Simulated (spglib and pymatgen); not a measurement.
Space group Imm2 (No. 44); a = 4.508 Å, b = 4.520 Å, c = 19.146 Å, α = 90.00°, β = 90.00°, γ = 90.00°

```tsv
atom	site	symmetry	x	y	z
Mn	2a	mm2	0.0000	0.0000	0.3296
Zn	2a	mm2	0.0000	0.0000	0.6692
Cd	2a	mm2	0.0000	0.0000	0.0013
Te	2b	mm2	0.5000	0.0000	0.2479
Te	2b	mm2	0.0000	0.5000	0.4103
Te	2b	mm2	0.0000	0.5000	0.0917
```

Describe the stacking of atomic layers parallel to (001) and the surface mesh of an ideal cut.

Surface mesh 4.508 Å × 4.520 Å, angle 90.0°, area 20.38 Å². The stacking repeats (up to a lateral shift) every 9.573 Å. Layers (atoms within 0.1 Å grouped), per mesh:

```tsv
layer	height (Å)	atoms	gap to next (Å)
1	0.00	Cd	1.73
2	1.73	Te	1.48
3	3.21	Zn	1.51
4	4.72	Te	1.56
5	6.29	Mn	1.54
6	7.83	Te	1.74
```

Coordinates from mp-1221520 of the Materials Project (computed, not measured). By spglib and pymatgen, symprec 0.01 Å.
